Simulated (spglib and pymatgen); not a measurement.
Sr₃(GeAs₂)₂: one structure

Data:

```xyz
36
Lattice="7.6715 0.0000 0.0000 0.0000 18.6230 0.0000 -2.7993 0.0000 6.9611" Properties=species:S:1:pos:R:3 pbc="T T T"
Sr     1.6377    12.7493     0.0863
Sr     3.2345     5.8737     6.8747
Sr     4.6342     3.4378     3.3942
Sr     0.2380    15.1852     3.5668
Sr     2.8793    10.4214     6.9416
Sr     1.9929     8.2016     0.0195
Sr     0.5933     1.1099     3.5000
Sr     4.2790    17.5131     3.4610
Sr     0.5255    10.4680     3.5599
Sr     4.3468     8.1550     3.4012
Sr     2.9471     1.1565     6.8817
Sr     1.9251    17.4665     0.0794
Ge     4.7161    11.7120     3.2877
Ge     0.1561     6.9110     3.6733
Ge     1.5557     2.4005     0.1928
Ge     3.3165    16.2225     6.7682
Ge     5.0213    14.1553     0.5945
Ge    -0.1491     4.4677     6.3666
Ge     1.2506     4.8438     2.8861
Ge     3.6216    13.7791     4.0750
As     5.1555    15.1554     5.4324
As    -0.2833     3.4676     1.5286
As    -1.6829     5.8439     5.0092
As     6.5552    12.7791     1.9519
As     6.9136    17.4833     1.7110
As    -2.0414     1.1397     5.2500
As    -0.6418     8.1718     1.7695
As     5.5140    10.4512     5.1916
As     1.7461    17.3548     5.2918
As     3.1261     1.2682     1.6693
As     1.7265     8.0433     5.1498
As     3.1457    10.5797     1.8113
As     3.0636    14.9226     1.9296
As     1.8086     3.7004     5.0314
As     3.2082     5.6111     1.5509
As     1.6640    13.0119     5.4101
```

Q: Reduce this cell to its standard setting and name the space group.

A: Monoclinic, point group 2/m, Pearson symbol mP36; the primitive cell holds 36 atoms. Sites, in one of the equivalent choices of origin:

Space group P2₁/c (No. 14); a = 7.6715 Å, b = 18.6230 Å, c = 7.5028 Å, α = γ = 90.00°, β = 111.91°

| atom | site | symmetry | x | y | z |
|---|---|---|---|---|---|
| Sr | 4e | 1 | 0.2180 | 0.6846 | 0.0124 |
| Sr | 4e | 1 | 0.2608 | 0.4404 | 0.0028 |
| Sr | 4e | 1 | 0.2551 | 0.9379 | 0.0114 |
| Ge | 4e | 1 | 0.2129 | 0.1289 | 0.0277 |
| Ge | 4e | 1 | 0.3143 | 0.2601 | 0.4146 |
| As | 4e | 1 | 0.0432 | 0.1862 | 0.2196 |
| As | 4e | 1 | 0.0091 | 0.4388 | 0.2542 |
| As | 4e | 1 | 0.4950 | 0.0681 | 0.2398 |
| As | 4e | 1 | 0.4995 | 0.3013 | 0.2228 |

The structure is the DFT-relaxed one (GGA, GGA+U or r2SCAN) of Materials Project entry mp-17504. (spglib and pymatgen; tolerance 0.01 Å.)
